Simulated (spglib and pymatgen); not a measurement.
```
CELL_PARAMETERS angstrom
      6.49167    -3.76270     0.00000
      6.49167     3.76270     0.00000
      0.00000     0.00000     9.47299
ATOMIC_POSITIONS crystal
  Y  0.33082 0.99770 0.25000
  Y  0.66918 0.00230 0.75000
  Y  0.99770 0.33082 0.75000
  Y  0.00230 0.66918 0.25000
  Ga 0.86982 0.13018 0.25000
  Ga 0.13018 0.86982 0.75000
  Ga 0.66551 0.00111 0.07857
  Ga 0.33449 0.99889 0.92143
  Ga 0.33449 0.99889 0.57857
  Ga 0.66551 0.00111 0.42143
  Ga 0.00111 0.66551 0.92143
  Ga 0.99889 0.33449 0.07857
  Ga 0.99889 0.33449 0.42143
  Ga 0.00111 0.66551 0.57857
  Ga 0.66607 0.33393 0.56621
  Ga 0.33393 0.66607 0.43379
  Ga 0.33393 0.66607 0.06621
  Ga 0.66607 0.33393 0.93379
  Ga 0.45583 0.33813 0.25000
  Ga 0.54417 0.66187 0.75000
  Ga 0.33813 0.45583 0.75000
  Ga 0.66187 0.54417 0.25000
  Ir 0.67134 0.67134 0.00000
  Ir 0.32866 0.32866 0.00000
  Ir 0.32866 0.32866 0.50000
  Ir 0.67134 0.67134 0.50000
  Ir 0.00000 0.00000 0.00000
  Ir 0.00000 0.00000 0.50000
```

### Question
Give it as an XYZ file.

### Answer

```xyz
28
Lattice="6.4917 -3.7627 0.0000 6.4917 3.7627 0.0000 0.0000 0.0000 9.4730" Properties=species:S:1:pos:R:3 pbc="T T T"
Y      8.6243     2.5093     2.3682
Y      4.3590    -2.5093     7.1047
Y      8.6243    -2.5093     7.1047
Y      4.3590     2.5093     2.3682
Ga     6.4917    -2.7830     2.3682
Ga     6.4917     2.7830     7.1047
Ga     4.3275    -2.4999     0.7443
Ga     8.6559     2.4999     8.7287
Ga     8.6559     2.4999     5.4808
Ga     4.3275    -2.4999     3.9922
Ga     4.3275     2.4999     8.7287
Ga     8.6559    -2.4999     0.7443
Ga     8.6559    -2.4999     3.9922
Ga     4.3275     2.4999     5.4808
Ga     6.4917    -1.2497     5.3637
Ga     6.4917     1.2497     4.1093
Ga     6.4917     1.2497     0.6272
Ga     6.4917    -1.2497     8.8458
Ga     5.1541    -0.4429     2.3682
Ga     7.8292     0.4429     7.1047
Ga     5.1541     0.4429     7.1047
Ga     7.8292    -0.4429     2.3682
Ir     8.7162     0.0000     0.0000
Ir     4.2671     0.0000     0.0000
Ir     4.2671     0.0000     4.7365
Ir     8.7162     0.0000     4.7365
Ir     0.0000     0.0000     0.0000
Ir     0.0000     0.0000     4.7365
```

Structure: Materials Project mp-1207736, relaxed with DFT. By spglib and pymatgen, symprec 0.01 Å.
